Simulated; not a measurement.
## MgO: a form to analyse

A model phase of MgO is cubic.

Simulated powder pattern, Cu Kα, λ = 1.54184 Å (kinematic, ideal powder, no thermal factors, no anomalous dispersion; the 18 strongest lines at most, above 1 %, up to 2θ = 90°):

```tsv
2θ (°)	I/Imax (%)
33.94	100
39.39	4.8
56.93	54
67.95	32
71.42	1.8
84.75	6.9
```

### Question
Index the lines and give the lattice centring and cell parameters.

### Answer
With 1/d² = (h² + k² + l²)/a², the values of sin²θ stand in the ratios 3 : 4 : 8 : 11 : 12 : 16. Centring F, a = 4.5751 Å, b = 4.5751 Å, c = 4.5751 Å, α = 90.00°, β = 90.00°, γ = 90.00°. Lines: 33.94° (111), 39.39° (200), 56.93° (220), 67.95° (311), 71.42° (222), 84.75° (400). The structure behind the pattern has space group F-43m (No. 216); the lines alone need not fix it.

Cell and atoms are relaxed ones (PBEsol, not spin-polarised, no dispersion term). These elements were put into this structure type; it need not be a real phase. By spglib and pymatgen, symprec 0.01 Å.
